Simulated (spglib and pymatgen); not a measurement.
YWC2 in Pnma

Space group Pnma (No. 62); a = 5.7225 Å, b = 3.3821 Å, c = 10.7797 Å, α = β = γ = 90.00°

| atom | site | symmetry | x | y | z |
|---|---|---|---|---|---|
| Y | 4c | .m. | 0.0861 | 0.2500 | 0.1375 |
| W | 4c | .m. | 0.0968 | 0.7500 | 0.3889 |
| C | 4c | .m. | 0.1592 | 0.2500 | 0.7529 |
| C | 4c | .m. | 0.2210 | 0.2500 | 0.4825 |

**Question.** Generate every atomic position in the conventional cell.

**Answer.** 16 atoms, in fractional coordinates:

```json
[
 {"atom": "Y", "x": "0.0861", "y": "0.2500", "z": "0.1375"},
 {"atom": "Y", "x": "0.4139", "y": "0.7500", "z": "0.6375"},
 {"atom": "Y", "x": "0.5861", "y": "0.2500", "z": "0.3625"},
 {"atom": "Y", "x": "0.9139", "y": "0.7500", "z": "0.8625"},
 {"atom": "W", "x": "0.0968", "y": "0.7500", "z": "0.3889"},
 {"atom": "W", "x": "0.4032", "y": "0.2500", "z": "0.8889"},
 {"atom": "W", "x": "0.5968", "y": "0.7500", "z": "0.1111"},
 {"atom": "W", "x": "0.9032", "y": "0.2500", "z": "0.6111"},
 {"atom": "C", "x": "0.1592", "y": "0.2500", "z": "0.7529"},
 {"atom": "C", "x": "0.3408", "y": "0.7500", "z": "0.2529"},
 {"atom": "C", "x": "0.6592", "y": "0.2500", "z": "0.7471"},
 {"atom": "C", "x": "0.8408", "y": "0.7500", "z": "0.2471"},
 {"atom": "C", "x": "0.2210", "y": "0.2500", "z": "0.4825"},
 {"atom": "C", "x": "0.2790", "y": "0.7500", "z": "0.9825"},
 {"atom": "C", "x": "0.7210", "y": "0.2500", "z": "0.0175"},
 {"atom": "C", "x": "0.7790", "y": "0.7500", "z": "0.5175"}
]
```

The structure is the DFT-relaxed one (GGA, GGA+U or r2SCAN) of Materials Project entry mp-1189574. Analysis: spglib and pymatgen, 0.01 Å.
